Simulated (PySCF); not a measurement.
Gas-phase reaction: Si(OH)₄ → H₂SiO + 2 O + H₂O

Method: PySCF energies plus ideal-gas RRHO corrections (1 bar). † marks an energy on the PBE0/def2-TZVP geometry and frequencies; other levels use their own. MP2 freezes the core. 6-31G* has spherical d functions here. Open shells (unrestricted): O (multiplicity 3, electronic degeneracy 9); the rest are closed-shell singlets. Spin-orbit splitting is ignored; it lowers the true energy and changes the entropy of O. B3LYP is the form with VWN-RPA correlation. H₂SiO: computed as isolated molecules; such fragments, hydroxides, amides, oligomers or adducts are transient or little studied in the gas. MP2 isn't extrapolated to the basis-set limit; its ΔH°(298 K) is 1419.7 kJ in def2-SVP and 1527.5 kJ in def2-TZVPP. The harmonic model lacks anharmonicity and excited electronic states, which grow with temperature; levels with a mode under 35 cm⁻¹ are left out. Internal rotation in Si(OH)₄ is treated as a harmonic vibration of one conformer, which makes the entropy rough.

ΔH° and ΔS° at 298 K: B3LYP/6-31G* 1384 kJ, 420 J/K; M06-2X/def2-TZVP† 1527 kJ, 418 J/K; MP2/def2-SVP† 1420 kJ, 418 J/K; PBE0/def2-SVP† 1442 kJ, 418 J/K; ωB97X-V/def2-TZVP† 1483 kJ, 418 J/K.

Problem. With the heat capacities included, give log10 K (1 bar) at 500, 600, 1200, 1800, 2000 K from B3LYP/6-31G*, M06-2X/def2-TZVP†, MP2/def2-SVP†, PBE0/def2-SVP†, ωB97X-V/def2-TZVP†.

Solution. 
```tsv
T (K)	B3LYP/6-31G*	M06-2X/def2-TZVP†	MP2/def2-SVP†	PBE0/def2-SVP†	ωB97X-V/def2-TZVP†
500	-122.6	-137.7	-126.5	-128.9	-133.1
600	-98.6	-111.1	-101.8	-103.8	-107.3
1200	-38.6	-44.9	-40.3	-41.3	-43.0
1800	-18.8	-23.0	-19.9	-20.6	-21.8
2000	-14.9	-18.7	-15.9	-16.5	-17.5
```
